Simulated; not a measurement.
Gas-phase reaction in SMILES: C=CC[CH]C(C)C -> [CH2][C@@H]1CC[C@H](C)C1
Structures are relaxed separately at B3LYP-D3(BJ)/def2-TZVP, one conformer each, not searched for the lowest. Frequencies are from the program.

Wanted: isomerisation energy (enthalpy at 298 K, with B3LYP-D3(BJ) rigid-rotor harmonic-oscillator terms), in kcal/mol. Correlated levels leave the core frozen unless marked. UHF or UKS for open shells. Spin-orbit coupling is left out. No relativistic terms. CBS marks a two-point X^-3 extrapolation of the correlation energy; Hartree-Fock from the larger set. The bracket is a focal-point correction in the basis named.

| level | program | isomerisation energy (kcal/mol) |
|---|---|---|
| HF/cc-pVDZ | unnamed code | -12.0 |
| PBE0-D4/def2-TZVP | unnamed code + dftd4 | -16.3 |
| PBE0-D4/def2-TZVPD | unnamed code + dftd4 | -16.3 |
| BHLYP/def2-TZVPD | unnamed code | -12.1 |
| B2GP-PLYP-D4/def2-TZVPD | unnamed code + dftd4 | -13.2 |

Q: Estimate the value at RI-MP2/CBS(cc-pVTZ,cc-pVQZ)+[CCSD(T)-MP2]/cc-pVTZ as computed with an electronic-structure code.

A: -14.2 kcal/mol
